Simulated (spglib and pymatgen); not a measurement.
This cell was written in a non-standard basis with a shifted origin.

```xyz
27
Lattice="-7.3192 11.7335 2.1559 -0.7369 5.3270 -5.2802 0.0945 -4.4313 -5.1324" Properties=species:S:1:pos:R:3 pbc="T T T"
Ba    -6.2325     9.5126     0.5268
Ba    -3.9623     8.4812    -3.5180
O     -7.6906    11.9960    -5.0722
O     -5.8699     7.7545    -5.5802
O     -5.6219    10.2208    -2.2595
O     -0.3091    -2.4498    -6.2023
O     -2.9105     3.6970    -1.3099
O     -4.2304     5.8081    -2.5433
O     -0.6997    -0.1224    -4.4162
O     -5.3339    10.7196    -4.9818
O     -6.4937     7.1357    -2.6743
O     -4.5729     7.7731    -0.7316
O     -1.8272     4.9504    -7.0124
O     -5.5978    12.6013    -3.2896
O     -2.4098     1.5665    -3.0514
O     -2.4721     4.2788    -4.0772
O     -3.6066     6.4268    -5.4492
O     -7.2843    14.2968    -1.6813
O     -2.0815     1.9514    -5.8632
O     -1.6908     2.2056    -8.5473
Ru    -2.4243     5.2556    -2.2314
Ru    -0.4513     1.0046    -2.9157
Ru    -6.8042    10.9846    -3.5856
Ru    -6.3672    11.5043    -6.5473
Ru    -1.8063     5.7937    -5.2136
Ru    -3.2961     2.5779    -4.5380
Ru    -4.4700     7.3852    -6.8565
```

Q: Find the space group, the conventional cell and the occupied Wyckoff positions.

A: Triclinic, point group -1, Pearson symbol aP27; the primitive cell holds 27 atoms. Sites, in one of the equivalent choices of origin:

Space group P-1 (No. 2); a = 6.7814 Å, b = 7.1624 Å, c = 7.5366 Å, α = 93.33°, β = 93.84°, γ = 115.86°

```csv
atom,site,symmetry,x,y,z
Ba,2i,1,0.6826,0.3136,0.3758
Ru,2i,1,0.6115,0.7211,0.1161
Ru,2i,1,0.1998,0.8719,0.1853
Ru,1b,-1,0.0000,0.0000,0.5000
Ru,2i,1,0.1762,0.3785,0.1950
O,2i,1,0.0792,0.2690,0.4150
O,2i,1,0.2877,0.1672,0.1162
O,2i,1,0.6799,0.4847,0.0213
O,2i,1,0.4792,0.5589,0.3094
O,2i,1,0.5072,0.0875,0.8318
O,2i,1,0.1036,0.6016,0.2688
O,2i,1,0.9120,0.2317,0.0527
O,2i,1,0.0977,0.1327,0.7523
O,2i,1,0.7238,0.0009,0.5718
```

Coordinates from mp-559442 of the Materials Project (computed, not measured). (spglib and pymatgen; tolerance 0.01 Å.)
